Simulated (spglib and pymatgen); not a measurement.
This cell was written in a non-standard basis with a shifted origin.

```xyz
23
Lattice="7.5470 -4.3573 -13.3320 5.0314 0.0000 -13.3320 0.0000 0.0000 13.3320" Properties=species:S:1:pos:R:3 pbc="T T T"
Bi     8.8506    -2.2447   -12.3051
Bi     8.8506    -2.2447   -16.2501
Bi     8.8506    -2.2447    -7.6163
Mn     6.3349    -0.7923   -10.0600
Mn    11.3663    -3.6972   -23.3987
Mn     6.3349    -0.7923    -5.1525
Mn    11.3663    -3.6972   -18.4805
N      6.3349    -0.7923   -14.2249
O      5.6612    -2.2424    -4.0420
O      5.2320    -0.1640    -0.8930
O      7.9316    -3.8411    -4.0420
O      4.7412    -0.6533   -11.1653
O      9.7678    -3.8389   -11.1653
O      6.3422    -2.0616    -0.8930
O      2.8736    -0.6045     4.2865
O      7.9029    -3.8838    -9.0455
O      2.3991    -0.1513    -0.8930
O      9.7957    -3.8794   -19.4937
O      2.8962    -0.6507    -4.0420
O      6.9623    -2.2459    -6.1618
O      4.7624    -0.6088    -6.1618
O      7.0114    -2.2420   -11.1653
O      5.7125    -2.2459    -9.0455
```

Reduce this cell to its standard setting and name the space group.

Trigonal, point group 3, Pearson symbol hP23; the primitive cell holds 23 atoms. Sites, in one of the equivalent choices of origin:

Space group P3 (No. 143); a = b = 5.031 Å, c = 13.332 Å, α = β = 90.00°, γ = 120.00°

```
atom  site  symmetry       x       y       z
----  ----  --------  ------  ------  ------
Mn      1c       3..  0.6667  0.3333  0.2164
Mn      1a       3..  0.0000  0.0000  0.2161
Mn      1a       3..  0.0000  0.0000  0.8480
Mn      1c       3..  0.6667  0.3333  0.8475
Bi      1b       3..  0.3333  0.6667  0.0313
Bi      1b       3..  0.3333  0.6667  0.3837
Bi      1b       3..  0.3333  0.6667  0.6796
N       1a       3..  0.0000  0.0000  0.5356
O       3d         1  0.3336  0.0431  0.9241
O       3d         1  0.2913  0.1471  0.5356
O       3d         1  0.3328  0.0325  0.2994
O       3d         1  0.3336  0.2915  0.1404
O       3d         1  0.3327  0.3008  0.7651
```

Structure: Materials Project mp-559323, relaxed with DFT. Worked out with spglib and pymatgen to 0.01 Å.
